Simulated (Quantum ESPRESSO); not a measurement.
# Several settings converged on PdIn (P4mm, 2 atoms in the cell)

```yaml
crystal:
  lattice:
    - [3.25975, 0.00000, 0.00000]
    - [0.00000, 3.25975, 0.00000]
    - [0.00000, 0.00000, 3.25975]
  atoms:
    - { symbol: In, position: [0.50000, 0.50000, 0.51534] }
    - { symbol: Pd, position: [0.00000, 0.00000, 0.00000] }
```

Base method: PBE, GBRV 1.5 ultrasoft (PBE) pseudopotentials (plane waves; Quantum ESPRESSO).

Base settings: ecutwfc = 40 Ry; ecutrho = 320 Ry; occupations = smearing; smearing = gaussian; degauss = 0.0073499 Ry; potentials = {In: in_pbe_v1.4.uspp.F.UPF, Pd: pd_pbe_v1.4.uspp.F.UPF}; K_POINTS = automatic 7 7 7 0 0 0; conv_thr = 1e-10 Ry; mixing_beta = 0.7.

The count of work is k-points × plane waves × bands × iterations; it is no time. Core times come from one kind of shared machine, to one figure; runs under 30 s give none.

**The k-point mesh at a smearing width of 0.05 eV**

In this ladder: degauss = 0.0036749 Ry.

The second cell is the first with its lattice scaled by 0.98.

```csv
K_POINTS,free energy less the last step's (meV/atom),energy of the compressed cell less the first (meV/atom),pressure (GPa),largest difference of a force vector from the last step's (eV/Å),count of work / last,core time / last (rough)
automatic 4 4 4 0 0 0,7.14,63.90,4.34,0.016,0.017,–
automatic 6 6 6 0 0 0,14.61,63.26,4.46,0.002,0.037,–
automatic 9 9 9 0 0 0,5.20,62.49,4.19,0.001,0.063,–
automatic 13 13 13 0 0 0,1.01,61.81,4.14,0.000,0.17,0.1
automatic 20 20 20 0 0 0,-0.11,61.55,4.10,0.001,0.61,0.7
automatic 24 24 24 0 0 0,0.00,61.80,4.14,0.000,1.0,1
```

Coarsest K_POINTS that holds the energy of the compressed cell less the first within 1 meV/atom of the last step, with all finer ones: automatic 9 9 9 0 0 0, at 0.063 of the last step's count of work; the step before is off by 1.5 meV/atom.

Coarsest K_POINTS that holds the forces within 0.01 eV/Å of the last step, with all finer ones: automatic 6 6 6 0 0 0, at 0.037 of the last step's count of work; the step before is off by 0.016 eV/Å.

Coarsest K_POINTS that holds the pressure within 0.1 GPa of the last step, with all finer ones: automatic 9 9 9 0 0 0, at 0.063 of the last step's count of work; the step before is off by 0.32 GPa.

The energy difference between the two cells stays within 1 meV/atom of the last step's from automatic 9 9 9 0 0 0 on, the total only from automatic 20 20 20 0 0 0 on: much of the error is common to both cells and cancels.

**The width of Methfessel-Paxton smearing**

In this ladder: smearing = methfessel-paxton; K_POINTS = automatic 12 12 12 0 0 0.

Narrow widths need finer meshes than wide ones, so the last steps can hold mesh noise.

```csv
degauss,free energy less the last step's (meV/atom)
0.073499 Ry,0.16
0.036749 Ry,-0.57
0.02205 Ry,0.19
0.0073499 Ry,0.00
```

Widest degauss that holds the free energy within 0.5 meV/atom of the last step, with all finer ones: 0.02205 Ry; the step before is off by 0.57 meV/atom.

On the base run: the starting cell has typed, rounded lattice constants, without a prior relaxation at this level. Its lattice was rescaled by up to half a per cent. One atom was moved a little off its site on purpose. Spin polarisation is off. In the base run, with a pressure of about 4 GPa the cell is away from its equilibrium volume at this level.
